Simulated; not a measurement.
**Worked example: self-consistent single point of BaF₂ (I4mm, 3 atoms in the cell) in the unnamed code**

Computed with PBE, PAW files (plane waves; the unnamed code).

This input was run:

Input for the unnamed code:
```yaml
# BaF2
crystal:
  lattice:
    - [0.000000, 3.090700, 3.090700]
    - [3.090700, 0.000000, 3.090700]
    - [3.090700, 3.090700, 0.000000]
  atoms:
    - { symbol: Ba, position_ang: [-0.000000, -0.000000, 0.050001] }
    - { symbol: F, position_ang: [1.545350, 1.545350, 1.545350] }
    - { symbol: F, position_ang: [4.636050, 4.636050, 4.636050] }
basis:
  ecutwfc: 30.9 Ry
kpoints:
  mp_grid: { grid: [7, 7, 7] }
hamiltonian:
  xc: pbe
  pseudopotentials: { paw: { folder: ./paw }, kind: paw }
scf:
  occupations: { method: fermi_dirac, width: 0.0007 Ry }
output:
  forces: true
  eigenvalues: true
  stress: true
```

The program printed (abridged):

```
WARN dft: RAYON_NUM_THREADS=1 ignored (pool sized by the plan → 1); use --threads N
Pseudopotentials: kind: paw
Pseudopotential: Ba, paw, valence charge 10
Pseudopotential: F, paw, valence charge 7
Crystal: 3 atoms, lattice volume = 59.047 Å³
Basis set: ecut = 420.4159175005146 eV, 1139 PW (Γ), exchange–correlation on 60×60×60 points (8 copies of the dense FFT grid, shifted against one another)
Bands: 16, of which v1, the nominal top of the filled ones, is band 12 counted from 1 (11 counted from 0)
Symmetry: 8 space group operations
Space group: I4mm (ITA 107), of the structure as read, at distance tolerance 3.9e-5 Å
k-points: 40 of 343 (time reversal used)
Initial density: superposition of atomic densities (chi_scale 0.1, normalization cell, long waves kept (reshape's long-wave potential 0.00 eV rms))
Initial wavefunctions: pseudopotential atomic-orbital guess
Eigensolver: davidson
Functional: x = pbe(κ = 0.804, μ = 0.2195149727645171), c = pbe(β = 0.06672455060314922)
SCF iter   1: F=—  HF=-7575.394448 eV  |F-HF|=—  |Δ(HF+E_count)|=         —  Δρ=1.42e-1  dr2=1.07e1  ethr=3.10e-3  ⟨swp⟩=9.8  Hψ=4925  notcnv=0
all-band conjugate gradients solve this SCF's bands
preconditioner: auto → none
SCF iter   2: F=—  HF=-7572.588922 eV  |F-HF|=—  |Δ(HF+E_count)|=    2.81e0  Δρ=3.08e-2  dr2=3.48e-1  ethr=3.10e-3  ⟨swp⟩=4.7  Hψ=2207  notcnv=0
SCF iter   3: F=—  HF=-7572.540513 eV  |F-HF|=—  |Δ(HF+E_count)|=   4.84e-2  Δρ=8.03e-3  dr2=3.81e-2  ethr=1.45e-3  ⟨swp⟩=2.1  Hψ=1083  notcnv=0
SCF iter   4: F=—  HF=-7572.559830 eV  |F-HF|=—  |Δ(HF+E_count)|=   1.93e-2  Δρ=1.24e-3  dr2=9.35e-4  ethr=1.59e-4  ⟨swp⟩=3.5  Hψ=1253  notcnv=0
SCF iter   5: F=—  HF=-7572.560944 eV  |F-HF|=—  |Δ(HF+E_count)|=   1.11e-3  Δρ=1.50e-4  dr2=1.47e-5  ethr=3.89e-6  ⟨swp⟩=3.7  Hψ=1594  notcnv=0
SCF iter   6: F=—  HF=-7572.561019 eV  |F-HF|=—  |Δ(HF+E_count)|=   7.49e-5  Δρ=1.27e-5  dr2=1.15e-7  ethr=6.11e-8  ⟨swp⟩=2.0  Hψ=1084  notcnv=0
SCF iter   7: F=-7572.561019 eV  HF=-7572.561019 eV  |F-HF|=3.31e-9  |Δ(HF+E_count)|=   3.10e-8  Δρ=2.74e-6  dr2=4.96e-9  ethr=4.17e-10  ⟨swp⟩=6.5  Hψ=3507  notcnv=0
SCF 1 converged in 7 iterations: F = -7572.561019 eV  dr2 = 4.96e-9
SCF converged after 7 iterations
Free energy (F): -7572.561019 eV
Harris-Foulkes:  -7572.561019 eV  (|F-HF|=3.31e-9)
Internal energy: -7572.561019 eV  (E = F + TS)
E sigma→0 (E₀):  -7572.561019 eV
Fermi energy:    6.661153 eV
--- Per-component energies (eV) ---
  E_band       = -99.359987
  E_kinetic    = 556.835530
  E_local      = -1580.740237  (includes V_loc(G=0)·N_el)
  E_nonlocal   = 267.388911
  E_hartree    = 586.372309
  E_xc         = -354.298584
  E_vxc        = -328.240719  (∫ρ·V_xc dr)
  E_paw        = -5605.004870  (= ΣΔE_a)
  E_vpaw       = -187.351825  (= ΣTr[D̂ρ^β])
  E_aug_tail   = 0.001392  (compensation charges beyond the density's cutoff)
  E_ewald      = -1443.115470
  E_smearing   = -0.000000  (= −TS)
  E_closure    = 0.000000  (closes the sum)
  Σ components = -7572.561019   (vs F -7572.561019, Δ=0.00e0)
--- Forces (eV/Å), atoms counted from 1 ---
  atom   1  Ba    -0.00000000     0.00000000    -0.17484207
  atom   2  F      0.00000000    -0.00000000     0.08740769
  atom   3  F      0.00000000     0.00000000     0.08740769
  max |Σ_I F_I| component: 2.67e-5 eV/Å
--- Stress (GPa, compression-positive) ---
        1.884868       0.000000       0.000000
        0.000000       1.884868       0.000000
        0.000000       0.000000       1.853280
  P = ⅓ Tr σ = 1.8743 GPa (18.743 kbar)
  The stress holds the Pulay correction. Without it, at fixed plane waves, as pw.x and ABINIT print it: P = 1.6325 GPa
--- Band table (eV; the first three rows and the last of 40) ---
  k-point 0: bands = ["-19.7370", "-15.7277", "-15.6451", "-4.5573", "-4.5573", "-4.5531", "1.7167", "1.7202", "1.7202", "3.1132", "3.1164", "3.1164", "10.0885", "12.5258", "12.5358", "14.7480"]
  k-point 1: bands = ["-19.6962", "-15.7478", "-15.6958", "-4.6053", "-4.5901", "-4.5758", "1.7956", "1.8043", "1.9353", "2.9811", "3.0913", "3.0924", "10.5412", "12.5045", "12.5128", "14.4856"]
  k-point 2: bands = ["-19.6000", "-15.8461", "-15.7615", "-4.6810", "-4.6613", "-4.6459", "1.9771", "1.9826", "2.4057", "2.7377", "3.0519", "3.0529", "11.4822", "12.4920", "12.4965", "13.9008"]
  k-point 39: bands = ["-19.4242", "-16.0254", "-15.8679", "-4.9446", "-4.9415", "-4.4423", "1.7831", "2.7949", "2.8213", "2.8921", "2.9290", "3.0316", "10.6416", "12.4917", "13.6795", "14.6019"]
```

The run converged in 7 iterations.

The starting cell has typed, rounded lattice constants, without a prior relaxation at this level. Its lattice was rescaled by up to half a per cent. One atom was moved a little off its site on purpose. The unnamed code's pressure includes its estimate of the finite-basis (Pulay) stress.
